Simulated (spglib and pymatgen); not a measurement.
HoRh in Pm-3m

Space group Pm-3m (No. 221); a = 3.386 Å, b = 3.386 Å, c = 3.386 Å, α = 90.00°, β = 90.00°, γ = 90.00°

```
atom  site  symmetry       x       y       z
----  ----  --------  ------  ------  ------
Ho      1a      m-3m  0.0000  0.0000  0.0000
Rh      1b      m-3m  0.5000  0.5000  0.5000
```

In a 2×2×2 supercell of the conventional cell, repeated periodically, the Ho atom at (0.0000, 0.0000, 0.0000) of the first cell is replaced by Sc; no atom relaxes.

Task: What space group results, and how do the sites split?

Result: Cubic, point group m-3m (order 48, from 48), Pearson symbol cP16. (No energy is implied.) Sites in one of the equivalent settings:

Space group Pm-3m (No. 221); a = b = c = 6.7730 Å, α = β = γ = 90.00°

```csv
atom,site,symmetry,x,y,z
Sc,1a,m-3m,0.0000,0.0000,0.0000
Ho,3d,4/mm.m,0.0000,0.0000,0.5000
Ho,3c,4/mm.m,0.0000,0.5000,0.5000
Ho,1b,m-3m,0.5000,0.5000,0.5000
Rh,8g,.3m,0.2500,0.2500,0.2500
```

The structure is the DFT-relaxed one (GGA, GGA+U or r2SCAN) of Materials Project entry mp-2163. (spglib and pymatgen; tolerance 0.01 Å.)
